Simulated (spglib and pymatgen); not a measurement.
The cell below is in an arbitrary setting: basis, origin, orientation and order of atoms are not standard.

```yaml
crystal:
  lattice:
    - [0.00000, 3.11308, -4.67236]
    - [2.69601, -4.66963, 0.00000]
    - [-5.39202, -3.11308, 4.67236]
  atoms:
    - { symbol: Ni, position: [0.88182, 0.74517, 0.08193] }
    - { symbol: Ni, position: [0.88182, 0.74517, 0.58193] }
    - { symbol: O, position: [0.30721, 0.25326, 0.21319] }
    - { symbol: O, position: [0.55278, 0.90804, 0.45876] }
    - { symbol: O, position: [0.96199, 0.90804, 0.36797] }
    - { symbol: O, position: [0.55278, 0.25326, 0.95876] }
    - { symbol: O, position: [0.96199, 0.66247, 0.86797] }
    - { symbol: O, position: [0.30721, 0.66247, 0.71319] }
    - { symbol: Pb, position: [0.74447, 0.17650, 0.29759] }
    - { symbol: Pb, position: [0.74447, 0.17650, 0.79759] }
```

What is the symmetry of this crystal? Give space group, standard cell and sites.

Trigonal, point group 3m, Pearson symbol hR10; the primitive cell holds 10 atoms. Sites, in one of the equivalent choices of origin:

Space group R3c, hexagonal axes (No. 161); a = 5.392 Å, b = 5.392 Å, c = 14.017 Å, α = 90.00°, β = 90.00°, γ = 120.00°

```
atom  site  symmetry       x       y       z
----  ----  --------  ------  ------  ------
Ni      6a        3.  0.0000  0.0000  0.4982
Pb      6a        3.  0.0000  0.0000  0.2139
O      18b         1  0.0213  0.3879  0.2629
```

Structure: Materials Project mp-1078668, relaxed with DFT. Worked out with spglib and pymatgen to 0.01 Å.
